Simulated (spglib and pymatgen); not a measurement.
**Ba₅Er₈Ni₄O₂₁: one structure**

This cell was written in a non-standard basis with a shifted origin.

```cif
data_Ba5Er8Ni4O21
_chemical_formula_sum 'Ba5 Er8 Ni4 O21'
_space_group_name_H-M_alt 'P 1'
_space_group_IT_number 1
_cell_length_a 10.11132
_cell_length_b 10.11132
_cell_length_c 14.85644
_cell_angle_alpha 58.770
_cell_angle_beta 42.723
_cell_angle_gamma 94.554
loop_
_space_group_symop_operation_xyz
  'x, y, z'
loop_
_atom_site_label
_atom_site_type_symbol
_atom_site_fract_x
_atom_site_fract_y
_atom_site_fract_z
_atom_site_occupancy
Ba1 Ba 0.61003 0.43032 0.58585 1
Ba2 Ba 0.79573 0.89282 0.72425 1
Ba3 Ba 0.85913 0.03122 0.26175 1
Ba4 Ba 0.73233 0.75442 0.18675 1
Ba5 Ba 0.98143 0.35532 0.86265 1
Er1 Er 0.26173 0.53582 0.31275 1
Er2 Er 0.37973 0.14282 0.55725 1
Er3 Er 0.21173 0.64282 0.89125 1
Er4 Er 0.32973 0.24982 0.13575 1
Er5 Er 0.12873 0.72582 0.47425 1
Er6 Er 0.67023 0.48132 0.08125 1
Er7 Er 0.92123 0.30432 0.36725 1
Er8 Er 0.46273 0.05982 0.97425 1
Ni1 Ni 0.32753 0.93362 0.47875 1
Ni2 Ni 0.63183 0.64732 0.68345 1
Ni3 Ni 0.26393 0.85202 0.96975 1
Ni4 Ni 0.95963 0.13832 0.76505 1
O1 O 0.21363 0.79432 0.71225 1
O2 O 0.70603 0.28672 0.21985 1
O3 O 0.24103 0.26192 0.68615 1
O4 O 0.88543 0.49892 0.22865 1
O5 O 0.49583 0.85472 0.35515 1
O6 O 0.29573 0.39282 0.22425 1
O7 O 0.37783 0.99132 0.73625 1
O8 O 0.31993 0.32142 0.42625 1
O9 O 0.27153 0.46422 0.02225 1
O10 O 0.35043 0.52372 0.76235 1
O11 O 0.09563 0.93092 0.09335 1
O12 O 0.77193 0.96462 0.52185 1
O13 O 0.07913 0.88082 0.33035 1
O14 O 0.73693 0.19082 0.65245 1
O15 O 0.81953 0.82102 0.92665 1
O16 O 0.85453 0.59482 0.79605 1
O17 O 0.58673 0.38842 0.82275 1
O18 O 0.51233 0.90482 0.11815 1
O19 O 0.00473 0.39722 0.62575 1
O20 O 0.23653 0.69042 0.15285 1
O21 O 0.35493 0.09522 0.29565 1
```

### Question
Determine the space group and list the independent atoms.

### Answer
Tetragonal, point group 4/m, Pearson symbol tI76; the primitive cell holds 38 atoms. Sites, in one of the equivalent choices of origin:

Space group I4/m (No. 87); a = 13.7201 Å, b = 13.7201 Å, c = 5.6986 Å, α = 90.00°, β = 90.00°, γ = 90.00°

```tsv
atom	site	symmetry	x	y	z
Ba	8h	m..	0.4625	0.1384	0.0000
Ba	2a	4/m..	0.0000	0.0000	0.0000
Er	8h	m..	0.1670	0.2500	0.0000
Er	8h	m..	0.1430	0.0885	0.5000
Ni	8h	m..	0.2455	0.0408	0.0000
O	16i	1	0.2582	0.1477	0.2462
O	2b	4/m..	0.0000	0.0000	0.5000
O	8h	m..	0.0381	0.3691	0.0000
O	16i	1	0.0478	0.1784	0.2502
```

Structure: Materials Project mp-1214489, relaxed with DFT. Analysis: spglib and pymatgen, 0.01 Å.
